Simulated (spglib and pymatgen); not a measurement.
## NdMgSn structure problem

```yaml
crystal:
  lattice:
    - [-2.25116, 2.25116, 8.10821]
    - [2.25116, -2.25116, 8.10821]
    - [2.25116, 2.25116, -8.10821]
  atoms:
    - { symbol: Nd, position: [0.66514, 0.66514, 0.00000] }
    - { symbol: Nd, position: [0.33486, 0.33486, 0.00000] }
    - { symbol: Mg, position: [0.00000, 0.50000, 0.50000] }
    - { symbol: Mg, position: [0.50000, 0.00000, 0.50000] }
    - { symbol: Sn, position: [0.86654, 0.86654, 0.00000] }
    - { symbol: Sn, position: [0.13346, 0.13346, 0.00000] }
```

Question: Give the reciprocal lattice vectors (with 2π) and the volume of the Brillouin zone.

Answer: rows in 1/Å:
```
0.0000  1.3955  0.3875
1.3955  0.0000  0.3875
1.3955  1.3955  0.0000
```

Zone volume 1.509 Å⁻³.

Question: How many irreducible k-points remain of a Γ-centred 14×14×14 mesh, with time reversal?

Answer: 244 of 2744.

Structure: Materials Project mp-1077034, relaxed with DFT. (spglib and pymatgen; tolerance 0.01 Å.)
